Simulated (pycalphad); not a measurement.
Source of the numbers: pycalphad with the COST 507 light-alloy database (1999); pressure 1 atm. The data set is of 1999 and partly superseded. The system is extrapolated from its subsystems; higher-order compounds may be missing. Amounts are mole fractions of atoms. Kinetics are ignored, which matters at the lower temperatures.

**Question.** Give the equilibrium state of Mg-0.25Cu-1.91Al-0.71Zn (at.%) at 552 °C.

**Answer.** HCP_A3, fraction 0.922, with 0.01 Cu, 1.5 Al, 0.39 Zn at.%; LIQUID, fraction 0.078, with 3.1 Cu, 6.2 Al, 4.5 Zn at.%.

**Question.** Give the equilibrium state of Mg-0.25Cu-1.91Al-0.71Zn (at.%) at 127 °C.

**Answer.** HCP_A3, fraction 0.969, with <0.01 Cu, 0.76 Al, 0.43 Zn at.%; TAU, fraction 0.018, with 12.6 Cu, 47.0 Al, 0.72 Zn at.%; PHI, fraction 0.012, with no Cu, 22.4 Al, 23.1 Zn at.%; QPHASE, fraction 0.001, with 18.7 Cu, 43.8 Al, no Zn at.%.

Database names, with the compositions (at.%) that they take in these runs: QPHASE: Al 44 Mg 38 Cu 19; PHI: Mg 55 Al 22-24 Zn 22; TAU: Al 47 Mg 40 Cu 12 Zn 0. HCP_A3 is hcp. An entry "none" or "no" means that the model of the phase leaves that element out.
